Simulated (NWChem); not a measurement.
```csv
,SMILES,formula,geometry optimised at
A,N#CC1COC1,C4H5NO,B3LYP/6-31G* (spherical d)
B,F[Si]([SiH3])(O)O,Si2H5O2F,B3LYP/6-31G* (spherical d)
C,C(C#C)(F)(F)C#C,C5H2F2,PBE0/def2-SVP
D,C#CC1CC1,C5H6,PBE0/def2-SVP
```

Q: Rank by solvation free energy in water, lowest first, as NWChem gives it at M06-2X/6-31G* with SMD on gas-phase geometries. Flexible species stand in one conformer each, which need not be the lowest.

A: B (-7.6 kcal/mol), A (-6.3 kcal/mol), D (-1.5 kcal/mol), C (0.3 kcal/mol)
